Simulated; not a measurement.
Unnamed-code run on GaAs (R3m, 2 atoms in the cell): self-consistent single point.

Computed with PBEsol, PAW files made with PBE (plane waves; the unnamed code).

```
CELL_PARAMETERS angstrom
      0.00000     2.83913     2.83913
      2.83913     0.00000     2.83913
      2.83913     2.83913     0.00000
ATOMIC_POSITIONS crystal
  Ga 0.00508 0.00508 0.00508
  As 0.25000 0.25000 0.25000
```

Reference input (self-consistent single point, DFT, PBEsol, plane waves, PAW files made with PBE): basis.ecutwfc = 30.9 Ry; kpoints.mp_grid.grid = 8 8 8; hamiltonian.xc = pbesol; hamiltonian.pseudopotentials = {kind: paw} (the program's default PAW files); scf.occupations.method = fermi_dirac; scf.occupations.width = 0.0015 Ry. This run's input differs from it in these lines:

Input for the unnamed code:
```diff
@@ -10,3 +10,3 @@
 basis:
-  ecutwfc: 30.9 Ry
+  ecutwfc: 16.9 Ry
 kpoints:
```

The program printed (abridged):

```
SCF iter   1: F=—  HF=-8553.673625 eV  |F-HF|=—  |Δ(HF+E_count)|=         —  Δρ=3.76e-2  dr2=3.88e-1  ethr=3.10e-3  ⟨swp⟩=4.8  Hψ=4944  notcnv=0
all-band conjugate gradients solve this SCF's bands
preconditioner: auto → none
SCF iter   2: F=—  HF=-8553.053213 eV  |F-HF|=—  |Δ(HF+E_count)|=   6.20e-1  Δρ=3.04e-2  dr2=2.01e-1  ethr=1.39e-3  ⟨swp⟩=2.0  Hψ=2860  notcnv=0
SCF iter   3: F=—  HF=-8553.019064 eV  |F-HF|=—  |Δ(HF+E_count)|=   3.41e-2  Δρ=3.36e-3  dr2=4.44e-3  ethr=7.17e-4  ⟨swp⟩=3.0  Hψ=2086  notcnv=0
SCF iter   4: F=—  HF=-8553.012610 eV  |F-HF|=—  |Δ(HF+E_count)|=   6.45e-3  Δρ=1.86e-3  dr2=1.34e-3  ethr=1.58e-5  ⟨swp⟩=2.2  Hψ=2091  notcnv=0
SCF iter   5: F=—  HF=-8553.012190 eV  |F-HF|=—  |Δ(HF+E_count)|=   4.20e-4  Δρ=4.14e-4  dr2=4.93e-5  ethr=4.80e-6  ⟨swp⟩=2.0  Hψ=2012  notcnv=0
SCF iter   6: F=—  HF=-8553.012159 eV  |F-HF|=—  |Δ(HF+E_count)|=   3.07e-5  Δρ=5.14e-5  dr2=6.12e-7  ethr=1.76e-7  ⟨swp⟩=2.0  Hψ=2078  notcnv=0
SCF iter   7: F=-8553.012160 eV  HF=-8553.012160 eV  |F-HF|=1.52e-8  |Δ(HF+E_count)|=   2.58e-7  Δρ=6.88e-6  dr2=1.03e-8  ethr=3.57e-10  ⟨swp⟩=5.0  Hψ=4599  notcnv=0
SCF 1 converged in 7 iterations: F = -8553.012160 eV  dr2 = 1.03e-8
Free energy (F): -8553.012160 eV
Internal energy: -8553.012150 eV  (E = F + TS)
E sigma→0 (E₀):  -8553.012155 eV
Entropy (-TS):   -0.000010 eV (-0.005 meV/atom)
Fermi energy:    7.715903 eV
--- Forces (eV/Å), atoms counted from 1 ---
  atom   1  Ga    -0.26895762    -0.26895762    -0.26895762
  atom   2  As     0.26895674     0.26895674     0.26895674
--- Stress (GPa, compression-positive) ---
        1.362140       0.721710       0.721710
        0.721710       1.362140       0.721710
        0.721710       0.721710       1.362140
  P = ⅓ Tr σ = 1.3621 GPa (13.621 kbar)
  The stress holds the Pulay correction. Without it, at fixed plane waves, as pw.x and ABINIT print it: P = -82.6643 GPa
```

The run converged in 7 iterations. Against the reference run the free energy rises by 1.92 eV/atom, the pressure goes from -0.62 to 1.36 GPa, the largest force goes from 0.485 to 0.466 eV/Å and the gap on the mesh goes from 0.262 to 0.201 eV.

The starting cell has typed, rounded lattice constants, without a prior relaxation at this level. Its lattice was rescaled by up to half a per cent. One atom was moved a little off its site on purpose. The unnamed code's pressure includes its estimate of the finite-basis (Pulay) stress. Without the estimate this run gives -82.66 GPa. The cutoff lies below the one recommended for these files.
